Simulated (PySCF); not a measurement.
Gas-phase reaction: 3 BF₂OH → B + 3 F + B₂O₃ + 3 HF

Energies from PySCF (xtb for GFN2), thermal terms from the rigid-rotor harmonic-oscillator model, ideal gas at 1 bar. † marks an energy on the PBE0/def2-TZVP geometry and frequencies; other levels use their own. CCSD(T) freezes the core. Open shells (unrestricted): B (multiplicity 2), F (multiplicity 2); the rest are closed-shell singlets. GFN2 has no spin-polarisation term. Spin-orbit splitting is ignored; it lowers the true energy and changes the entropy of B, F. BF₂OH: computed as isolated molecules; such fragments, hydroxides, amides, oligomers or adducts are transient or little studied in the gas. CCSD(T) isn't extrapolated to the basis-set limit. Warning, point group unlike the PBE0 one: B₂O₃ (GFN2-xTB).

```
level                ΔH°(298 K), kJ
-------------------  --------------
CCSD(T)/def2-TZVPP†            2403
GFN2-xTB                          …
M06-2X/def2-TZVP†                 …
PBE/def2-TZVP†                 2492
PBE0/def2-TZVP                    …
r2SCAN/def2-TZVP†              2497
```

Some entries are withheld; supply them.


- GFN2-xTB, ΔH°(298 K), kJ: 2368
- M06-2X/def2-TZVP†, ΔH°(298 K), kJ: 2509
- PBE0/def2-TZVP, ΔH°(298 K), kJ: 2463
